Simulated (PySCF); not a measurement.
Gas-phase reaction: 2 SnCl3 + SnF4 ⇌ 3 SnCl2 + 4 F

Energies from PySCF, thermal terms from the rigid-rotor harmonic-oscillator model, ideal gas at 1 bar. † marks an energy on the PBE0/def2-TZVP geometry and frequencies; other levels use their own. CCSD(T) freezes the core. Open shells (unrestricted): SnCl3 (multiplicity 2), F (multiplicity 2, electronic degeneracy 6); the rest are closed-shell singlets. Spin-orbit splitting is ignored; it lowers the true energy and changes the entropy of F. Sn: scalar-relativistic def2 core potential, no spin-orbit coupling. SnCl3: computed as isolated molecules; such fragments, hydroxides, amides, oligomers or adducts are transient or little studied in the gas. CCSD(T) isn't extrapolated to the basis-set limit. The harmonic model lacks anharmonicity and excited electronic states, which grow with temperature; levels with a mode under 35 cm⁻¹ are left out. Soft modes under 120 cm⁻¹ make the harmonic entropy rough for SnCl3, SnCl2.

ΔH° and ΔS° at 298 K: CCSD(T)/def2-SVP† 1170 kJ, 533 J/K; HF/def2-TZVP† 806 kJ, 533 J/K; M06-2X/def2-TZVP† 1354 kJ, 533 J/K; PBE/def2-SVP 1305 kJ, 523 J/K.

Task: With the heat capacities included, give log10 K (1 bar) at 500, 600, 800, 1600, 2000 K from CCSD(T)/def2-SVP†, HF/def2-TZVP†, M06-2X/def2-TZVP†, PBE/def2-SVP.

Result: 
| T (K) | CCSD(T)/def2-SVP† | HF/def2-TZVP† | M06-2X/def2-TZVP† | PBE/def2-SVP |
|---|---|---|---|---|
| 500 | -94.4 | -56.4 | -113.7 | -109.0 |
| 600 | -74.1 | -42.4 | -90.1 | -86.3 |
| 800 | -48.7 | -24.9 | -60.7 | -57.9 |
| 1600 | -10.7 | 1.2 | -16.7 | -15.6 |
| 2000 | -3.2 | 6.3 | -8.0 | -7.2 |
